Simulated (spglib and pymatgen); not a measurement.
Simulated powder pattern, Cu Kα1, λ = 1.54056 Å (kinematic, ideal powder, no thermal factors, no anomalous dispersion; the 14 strongest lines at most, above 1 %, up to 2θ = 90°):

```csv
2θ (°),I/Imax (%)
9.63,20
28.97,100
30.41,11
31.97,15
36.29,68
43.54,49
45.12,22
50.44,34
53.15,36
63.27,15
64.49,15
75.17,14
77.44,15
85.02,14
```

**Question.** To which candidate does the pattern belong?
(A) SrZnAsF, P4/nmm, origin choice 1 (No. 129), a = b = 4.1539 Å, c = 9.1749 Å, α = β = γ = 90.00°
(B) BaZnAsF, P4/nmm, origin choice 1 (No. 129), a = b = 4.2992 Å, c = 9.6217 Å, α = β = γ = 90.00°
(C) SrZnSbF, P4/nmm, origin choice 1 (No. 129), a = b = 4.3545 Å, c = 9.4762 Å, α = β = γ = 90.00°

**Answer.** A, SrZnAsF, P4/nmm, origin choice 1 (No. 129), a = b = 4.1539 Å, c = 9.1749 Å, α = β = γ = 90.00°

Other candidates: SrZnSbF, DFT-relaxed, Materials Project mp-1078903; BaZnAsF, DFT-relaxed, Materials Project mp-1079320.

Structure: Materials Project mp-1080135, relaxed with DFT. By spglib and pymatgen, symprec 0.01 Å.
